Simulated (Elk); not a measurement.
**Short convergence ladders for Ge (R-3m, 2 atoms in the cell)**

```yaml
crystal:
  lattice:
    - [0.00000, 2.84314, 2.84314]
    - [2.84314, 0.00000, 2.84314]
    - [2.84314, 2.84314, 0.00000]
  atoms:
    - { symbol: Ge, position: [0.00508, 0.00508, 0.00508] }
    - { symbol: Ge, position: [0.25000, 0.25000, 0.25000] }
```

Base method: Elk with PBE, all-electron FP-LAPW, Elk's shipped species files, default APW+lo basis.

Base settings: xctype = 20; rgkmax = 7; stype = 3; swidth = 0.000367493 Ha; ngridk = 5 5 5; rmtscf = 0.89.

Core times come from one kind of shared machine, to one figure; runs under 30 s give none.

**The k-point mesh at a smearing width of 0.3 eV**

In this ladder: swidth = 0.0110248 Ha.

| ngridk | free energy less the last step's (meV/atom) | core time / last (rough) |
|---|---|---|
| 4 4 4 | 105.15 | – |
| 5 5 5 | 37.41 | – |
| 6 6 6 | 16.76 | – |
| 9 9 9 | 1.15 | 0.1 |
| 11 11 11 | -0.46 | 0.2 |
| 13 13 13 | -0.24 | 0.3 |
| 16 16 16 | -0.09 | 0.5 |
| 20 20 20 | 0.00 | 1 |

Coarsest ngridk that holds the free energy within 5 meV/atom of the last step, with all finer ones: 9 9 9, at about 0.1 of the last step's time; the step before is off by 17 meV/atom.

**The width of Methfessel-Paxton smearing**

In this ladder: stype = 1; ngridk = 8 8 8.

Narrow widths need finer meshes than wide ones, so the last steps can hold mesh noise.

```csv
swidth,total energy (no entropy term) less the last step's (meV/atom)
0.0367493 Ha,-35.75
0.0183747 Ha,-1.86
0.0110248 Ha,-0.23
0.00734986 Ha,-0.40
0.00367493 Ha,-0.02
0.00183747 Ha,0.00
```

Widest swidth that holds the total energy (no entropy term) within 1 meV/atom of the last step, with all finer ones: 0.0110248 Ha; the step before is off by 1.9 meV/atom.

On the base run: the starting cell has typed, rounded lattice constants, without a prior relaxation at this level. Its lattice was rescaled by up to half a per cent. One atom was moved a little off its site on purpose. Values depend on the basis (sphere radii, cutoffs, local orbitals), which need not be converged.
